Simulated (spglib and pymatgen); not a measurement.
## Na2Li5Sn4: one structure

A powder of Na$_{2}$Li$_{5}$Sn$_{4}$ is trigonal.

Simulated powder pattern, Cu Kα, λ = 1.54184 Å (kinematic, ideal powder, no thermal factors, no anomalous dispersion; the 18 strongest lines at most, above 1 %, up to 2θ = 90°):

```tsv
2θ (°)	I/Imax (%)
3.65	26
10.96	14
21.19	100
21.51	8.2
22.84	29
25.74	18
29.43	18
36.10	60
37.31	50
41.69	20
42.24	16
44.87	24
52.90	18
56.75	14
64.92	10
65.72	18
68.74	8.6
88.45	8.2
```

Q: Index the lines and give the lattice centring and cell parameters.

A: Centring R, a = b = 4.976 Å, c = 72.672 Å, α = β = 90.00°, γ = 120.00°. Lines: 3.65° (0003), 10.96° (0009), 21.19° (1 0 -1 4), 21.51° (0 1 -1 5), 22.84° (0 1 -1 8), 25.74° (0 0 0 21), 29.43° (0 1 -1 17), 36.10° (1 1 -2 0), 37.31° (1 0 -1 25), 41.69° (0 1 -1 29), 42.24° (0 2 -2 4), 44.87° (1 1 -2 21), 52.90° (0 2 -2 25), 56.75° (2 1 -3 4), 64.92° (3 0 -3 0), 65.72° (2 1 -3 25), 68.74° (1 2 -3 29), 88.45° (1 3 -4 25). The structure behind the pattern has space group R-3m, hexagonal axes (No. 166); the lines alone need not fix it.

Coordinates from mp-570946 of the Materials Project (computed, not measured). Worked out with spglib and pymatgen to 0.01 Å.
